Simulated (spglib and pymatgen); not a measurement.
A powder of K₃CoF₆ is cubic.

Simulated powder pattern, Cu Kα, λ = 1.54184 Å (kinematic, ideal powder, no thermal factors, no anomalous dispersion; the 18 strongest lines at most, above 1 %, up to 2θ = 90°):

```csv
2θ (°),I/Imax (%)
17.96,22
20.77,23
29.54,100
34.79,1.2
36.39,12
42.26,62
47.54,5.5
52.41,29
55.85,7.2
61.31,31
64.45,2.7
65.47,2.3
69.51,18
77.28,8.5
80.13,3.0
81.07,1.7
84.83,18
87.63,1.3
```

Q: Assign Miller indices and find the cell.

A: With 1/d² = (h² + k² + l²)/a², the values of sin²θ stand in the ratios 3 : 4 : 8 : 11 : 12 : 16 : 20 : 24 : 27 : 32 : 35 : 36 : 40 : 48 : 51 : 52 : 56 : 59. Centring F, a = 8.5533 Å, b = 8.5533 Å, c = 8.5533 Å, α = 90.00°, β = 90.00°, γ = 90.00°. Lines: 17.96° (111), 20.77° (200), 29.54° (220), 34.79° (311), 36.39° (222), 42.26° (400), 47.54° (420), 52.41° (422), 55.85° (511)+(333), 61.31° (440), 64.45° (531), 65.47° (600)+(442), 69.51° (620), 77.28° (444), 80.13° (551)+(711), 81.07° (640), 84.83° (642), 87.63° (553)+(731). The structure behind the pattern has space group Fm-3m (No. 225); the lines alone need not fix it.

Coordinates from mp-1111145 of the Materials Project (computed, not measured). By spglib and pymatgen, symprec 0.01 Å.
